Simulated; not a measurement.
**Vibrations of species on Al(111)**

Aim: bond lengths and vibrational modes of species bound on Al(111).

Calculated with an electronic-structure code; DFT PBE, scalar-relativistic, plane waves, PAW; PAW set soft_1.

Most raw output is cut from this account.

**1. The bulk crystal behind the slab**

Symmetry: Fm-3m, No. 225, cubic system. The conventional cell has a = 4.040 Å, b = 4.040 Å, c = 4.040 Å, α = 90.00°, β = 90.00°, γ = 90.00°. Nearest to Al lie 12 Al at 2.86 Å.

**2. Relaxation of the host**

The host crystal is relaxed at the same level, and its volume sets the scale of the cells that follow.

The input, input.yaml:

```yaml
crystal:
  lattice:
    - [0.0, 2.02, 2.02]
    - [2.02, 0.0, 2.02]
    - [2.02, 2.02, 0.0]
  atoms:
    - { symbol: Al, position: [0.0, 0.0, 0.0] }
kpoints:
  mp_grid: { grid: [22, 22, 22] }
hamiltonian:
  xc: pbe
  pseudopotentials: { kind: paw, paw: { folder: soft_1 } }
scf:
  occupations: { method: methfessel_paxton, width: 0.15 }
output:
  forces: true
  stress: true
  eigenvalues: true
relax:
  adjacent_minimum: "off"
  f_tol: 0.002
  max_steps: 60
  cell: { stress_tol: 0.02 }
```

On the command line:

```sh
dft run input.yaml --threads 8 --pin off --max-ram 20480MiB --backend cpu --events-out ev --progress --plain --runs-dir out
```

Elapsed: 2.3 s, on 8 threads of Intel Xeon at 2.70GHz, shared host; peak memory 0.35 GiB; 8.5 s of CPU time.

Little changed from the start: no atom moved by 0.005 Å and no cell edge by 0.1 %.

This step gave:

```yaml
pressure: -0.005259 GPa
volume_per_atom: 16.50 Å³
gap_on_the_k_mesh: 0 eV
```

The forces vanish by symmetry.

**3. Letting the atoms settle: O at the fcc hollow site, 1 monolayer**

The slab carries O at the fcc hollow site, 1 monolayer. Its plane takes the lattice constant of the bulk relaxed at this level. The lowest layers are held, and the other atoms relax. The program lengthens the typed cell of 23.3 Å along the normal to 40.3 Å, as its cut-off of the electrostatics needs, and moves no atom.

System of this step: O at the fcc hollow site, 1 monolayer on Al(111). The cell holds 5 atoms: 4 Al and 1 O. Its edges and angles: a = 2.857 Å, b = 2.857 Å, c = 40.294 Å, α = 90.0°, β = 90.0°, γ = 60.0°. It derives from Al. Vacuum lies along c.

The input, input.yaml:

```yaml
crystal:
  lattice:
    - [2.8573139551, 0.0, 0.0]
    - [1.4286619786, 2.4745030397, 0.0]
    - [0.0, 0.0, 23.250174427]
  atoms:
    - { symbol: Al, position: [0.0, 0.0, 0.322646] }
    - { symbol: Al, position: [0.333333, 0.333333, 0.422989] }
    - { symbol: Al, position: [0.666667, 0.666667, 0.523332] }
    - { symbol: Al, position: [0.0, 0.0, 0.623675] }
    - { symbol: O, position: [0.333333, 0.333333, 0.677354] }
  periodic: [true, true, false]
kpoints:
  mp_grid: { grid: [12, 12, 1] }
hamiltonian:
  xc: pbe
  pseudopotentials: { kind: paw, paw: { folder: soft_1 } }
scf:
  occupations: { method: methfessel_paxton, width: 0.15 }
output:
  forces: true
  eigenvalues: true
relax:
  adjacent_minimum: "off"
  f_tol: 0.003
  max_steps: 120
  constraints: [{ sites: [0, 1] }]
```

Wall time 18 s (8 threads); peak memory 0.69 GiB.

The steps of the relaxation:

```
step  energy less that of the first step (eV)  largest force component (eV/Å)
   1                                   0.0000                          6.0619
   2                                  -1.4173                          3.3632
   3                                  -1.8063                          0.6418
   4                                  -1.8227                          0.1283
   5                                  -1.8243                          0.0778
   6                                  -1.8249                          0.0117
   7                                  -1.8250                          0.0023
   8                                  -1.8250                          0.0006
```

Forces are held to the 6 operations that the run works with; a distortion that breaks them can't arise in this run.

The atoms that moved most (Å):

```
atom     dx     dy      dz  length
  O5  0.000  0.000  -0.496   0.496
 Al3  0.000  0.000  -0.031   0.031
 Al4  0.000  0.000   0.029   0.029
```

The relaxed structure:

```xyz
5
Lattice="2.8573 0.0000 0.0000 1.4287 2.4745 0.0000 0.0000 0.0000 40.2940" Properties=species:S:1:pos:R:3
Al    0.0000    0.0000    7.5016
Al    1.4287    0.8248    9.8346
Al    2.8573    1.6497   12.1367
Al    0.0000    0.0000   14.5291
O     1.4287    0.8248   15.2531
```

The largest force component left on a free atom is 0.58 meV/Å.

**4. Force constants among chosen sites: O at the fcc hollow site, 1 monolayer**

Only 2 sites are displaced (1 Al and 1 O), with their periodic images, and all others stay at rest. This gives the modes that are localised on these sites for less work than the whole matrix.

input.yaml, the sections that differ from step 3:

```yaml
crystal:
  lattice:
    - [2.8573119736, -2.8874e-06, 0.0]
    - [1.4286584873, 2.474503312, 0.0]
    - [0.0, 0.0, 40.2940457413]
  atoms:
    - { symbol: Al, position: [0.0, 0.0, 0.186170826] }
    - { symbol: Al, position: [0.3333333333, 0.3333333333, 0.2440700071] }
    - { symbol: Al, position: [0.6666666667, 0.6666666667, 0.3012036686] }
    - { symbol: Al, position: [0.0, 0.0, 0.36057663] }
    - { symbol: O, position: [0.3333333333, 0.3333333333, 0.3785441729] }
  periodic: [true, true, false]
output:
  eigenvalues: true
phonons:
  method: fd
  supercell: [1, 1, 1]
  displaced_sites: [3, 4]
  rigid_motions: translations
# kpoints, hamiltonian, scf: as in step 3
# relax: removed
```

Wall time 17 s (8 threads); peak memory 0.72 GiB.

The other atoms of the cell are at rest; shares are of the kinetic energy, a minus sign marks an imaginary mode, and where like sites share a mode the one named is one choice of several. Modes of the displaced sites:

```
mode  frequency (cm⁻¹)  share of Al (%)  share of O (%)  site with the largest share  its share (%)
   1              56.3               63              37                          Al4             63
   2              56.3               63              37                          Al4             63
   3             135.9               61              39                          Al4             61
   4             640.9               37              63                           O5             63
   5             640.9               37              63                           O5             63
   6             653.8               39              61                           O5             61
```

The same force constants with another mass on the added atoms, against the natural mean mass; listed are the real modes with at least half of their motion on these atoms, followed through small steps of mass, less those that pass through avoided crossings, where the squared overlap of new and old mass-weighted patterns is under 0.8. Modes after a change of mass:

```
substitution  mode  frequency (cm⁻¹)  after (cm⁻¹)  ratio
         18O     4             640.9         618.1  1.037
         18O     5             640.9         618.1  1.037
         18O     6             653.8         631.3  1.036
```

The highest mode of the block lies at 653.8 cm⁻¹; the acoustic sum rule moved it by 0.0 cm⁻¹.

**5. Letting the atoms settle: O at the fcc hollow site, 0.5 monolayer**

The slab carries O at the fcc hollow site, 0.5 monolayer. Its plane takes the lattice constant of the bulk relaxed at this level. The lowest layers are held, and the other atoms relax. The program lengthens the typed cell of 23.3 Å along the normal to 40.3 Å, as its cut-off of the electrostatics needs, and moves no atom.

System of this step: O at the fcc hollow site, 0.5 monolayer on Al(111). The cell holds 9 atoms: 8 Al and 1 O. Cell: a = 5.715 Å, b = 2.857 Å, c = 40.294 Å, α = 90.0°, β = 90.0°, γ = 60.0°. It derives from Al. Vacuum lies along c.

The input, input.yaml:

```yaml
crystal:
  lattice:
    - [5.7146279101, 0.0, 0.0]
    - [1.4286619786, 2.4745030397, 0.0]
    - [0.0, 0.0, 23.250174427]
  atoms:
    - { symbol: Al, position: [0.0, 0.0, 0.322646] }
    - { symbol: Al, position: [0.5, 0.0, 0.322646] }
    - { symbol: Al, position: [0.166667, 0.333333, 0.422989] }
    - { symbol: Al, position: [0.666667, 0.333333, 0.422989] }
    - { symbol: Al, position: [0.833333, 0.666667, 0.523332] }
    - { symbol: Al, position: [0.333333, 0.666667, 0.523332] }
    - { symbol: Al, position: [0.0, 0.0, 0.623675] }
    - { symbol: Al, position: [0.5, 0.0, 0.623675] }
    - { symbol: O, position: [0.166667, 0.333333, 0.677354] }
  periodic: [true, true, false]
kpoints:
  mp_grid: { grid: [6, 12, 1] }
hamiltonian:
  xc: pbe
  pseudopotentials: { kind: paw, paw: { folder: soft_1 } }
scf:
  occupations: { method: methfessel_paxton, width: 0.15 }
output:
  forces: true
  eigenvalues: true
relax:
  adjacent_minimum: "off"
  f_tol: 0.003
  max_steps: 120
  constraints: [{ sites: [0, 1, 2, 3] }]
```

It took 75 s on 8 threads; peak memory 1.3 GiB.

Step by step:

```
step  energy less that of the first step (eV)  largest force component (eV/Å)
   1                                   0.0000                          4.0786
   2                                  -0.6687                          2.5170
   3                                  -0.9605                          1.2308
   4                                  -1.0489                          0.0943
   5                                  -1.0513                          0.0488
   6                                  -1.0517                          0.0244
   7                                  -1.0517                          0.0140
   8                                  -1.0518                          0.0008
   9                                  -1.0518                          0.0008
```

Forces are held to the 2 operations that the run works with; a distortion that breaks them can't arise in this run.

The atoms that moved most (Å):

```
atom      dx      dy      dz  length
  O9   0.003  -0.001  -0.599   0.599
 Al8  -0.006   0.004  -0.225   0.225
 Al7  -0.108   0.062  -0.020   0.126
 Al6   0.012  -0.007  -0.108   0.109
 Al5   0.028  -0.016  -0.101   0.106
```

The largest force component left on a free atom is 0.82 meV/Å.

**6. Force constants among chosen sites: O at the fcc hollow site, 0.5 monolayer**

Only 3 sites are displaced (2 Al and 1 O), with their periodic images, and all others stay at rest. This gives the modes that are localised on these sites for less work than the whole matrix.

The input, input.yaml:

```yaml
crystal:
  lattice:
    - [5.7146224374, -3.1597e-06, 0.0]
    - [1.4286592423, 2.4745046195, 0.0]
    - [0.0, 0.0, 40.2940457413]
  atoms:
    - { symbol: Al, position: [0.0, 0.0, 0.186170826] }
    - { symbol: Al, position: [0.5, 0.0, 0.186170826] }
    - { symbol: Al, position: [0.166667, 0.333333, 0.2440700071] }
    - { symbol: Al, position: [0.666667, 0.333333, 0.2440700071] }
    - { symbol: Al, position: [0.8397649753, 0.6602350247, 0.2994523446] }
    - { symbol: Al, position: [0.3361177278, 0.6638822722, 0.2992819596] }
    - { symbol: Al, position: [-0.0252028878, 0.0252028878, 0.3593784149] }
    - { symbol: Al, position: [0.498527822, 0.001472178, 0.3542888612] }
    - { symbol: O, position: [0.1672598737, 0.3327401263, 0.3759695552] }
  periodic: [true, true, false]
kpoints:
  mp_grid: { grid: [6, 12, 1] }
hamiltonian:
  xc: pbe
  pseudopotentials: { kind: paw, paw: { folder: soft_1 } }
scf:
  occupations: { method: methfessel_paxton, width: 0.15 }
output:
  eigenvalues: true
phonons:
  method: fd
  supercell: [1, 1, 1]
  displaced_sites: [6, 7, 8]
  rigid_motions: translations
```

The job ended after 100 s (8 threads; peak memory 1.5 GiB).

The other atoms of the cell are at rest; shares are of the kinetic energy, a minus sign marks an imaginary mode, and where like sites share a mode the one named is one choice of several. Modes of the displaced sites:

```
mode  frequency (cm⁻¹)  share of Al (%)  share of O (%)  site with the largest share  its share (%)
   1              74.9               79              21                          Al7             44
   2              81.8               76              24                          Al7             42
   3             150.5               76              24                          Al7             70
   4             200.9               88              12                          Al8             66
   5             206.7               91               9                          Al8             76
   6             269.8               69              31                          Al8             38
   7             530.9               27              73                           O9             73
   8             548.5               36              64                           O9             64
   9             566.2               57              43                           O9             43
```

The same force constants with another mass on the added atoms, against the natural mean mass; listed are the real modes with at least half of their motion on these atoms, followed through small steps of mass, less those that pass through avoided crossings, where the squared overlap of new and old mass-weighted patterns is under 0.8. Modes after a change of mass:

```
substitution  mode  frequency (cm⁻¹)  after (cm⁻¹)  ratio
         18O     7             530.9         509.0  1.043
         18O     8             548.5         528.7  1.038
```

The highest mode of the block lies at 566.2 cm⁻¹; the acoustic sum rule moved it by 0.0 cm⁻¹.

**7. Relaxation in the fixed cell: O at the fcc hollow site, 0.25 monolayer**

The slab carries O at the fcc hollow site, 0.25 monolayer. Its plane takes the lattice constant of the bulk relaxed at this level. The lowest layers are held, and the other atoms relax. The program lengthens the typed cell of 23.3 Å along the normal to 40.3 Å, as its cut-off of the electrostatics needs, and moves no atom.

System of this step: O at the fcc hollow site, 0.25 monolayer on Al(111). The cell holds 17 atoms: 16 Al and 1 O. Cell: a = 5.715 Å, b = 5.715 Å, c = 40.294 Å, α = 90.0°, β = 90.0°, γ = 60.0°. It derives from Al. Vacuum lies along c.

The input, input.yaml:

```yaml
crystal:
  lattice:
    - [5.7146279101, 0.0, 0.0]
    - [2.8573139551, 4.9490160815, 0.0]
    - [0.0, 0.0, 23.250174427]
  atoms:
    - { symbol: Al, position: [0.0, 0.0, 0.322646] }
    - { symbol: Al, position: [0.5, 0.0, 0.322646] }
    - { symbol: Al, position: [0.0, 0.5, 0.322646] }
    - { symbol: Al, position: [0.5, 0.5, 0.322646] }
    - { symbol: Al, position: [0.166667, 0.166667, 0.422989] }
    - { symbol: Al, position: [0.666667, 0.166667, 0.422989] }
    - { symbol: Al, position: [0.166667, 0.666667, 0.422989] }
    - { symbol: Al, position: [0.666667, 0.666667, 0.422989] }
    - { symbol: Al, position: [0.833333, 0.333333, 0.523332] }
    - { symbol: Al, position: [0.333333, 0.333333, 0.523332] }
    - { symbol: Al, position: [0.833333, 0.833333, 0.523332] }
    - { symbol: Al, position: [0.333333, 0.833333, 0.523332] }
    - { symbol: Al, position: [0.0, 0.0, 0.623675] }
    - { symbol: Al, position: [0.5, 0.0, 0.623675] }
    - { symbol: Al, position: [0.0, 0.5, 0.623675] }
    - { symbol: Al, position: [0.5, 0.5, 0.623675] }
    - { symbol: O, position: [0.166667, 0.166667, 0.677354] }
  periodic: [true, true, false]
kpoints:
  mp_grid: { grid: [6, 6, 1] }
hamiltonian:
  xc: pbe
  pseudopotentials: { kind: paw, paw: { folder: soft_1 } }
scf:
  occupations: { method: methfessel_paxton, width: 0.15 }
output:
  forces: true
  eigenvalues: true
relax:
  adjacent_minimum: "off"
  f_tol: 0.003
  max_steps: 120
  constraints: [{ sites: [0, 1, 2, 3, 4, 5, 6, 7] }]
```

Elapsed: 70 s, on 8 threads; peak memory 1.9 GiB.

(Continued in part 2 of 2.)

[Logs are printed without paths, hosts, clocks, repeated set-up lines and the standing remarks that a program may print on its own settings, such as how far it seeks lower states.]

[Hosts, paths, dates, database ids (printed as entryN), source tags and the programs' standing remarks are cut or masked in the printed files.]
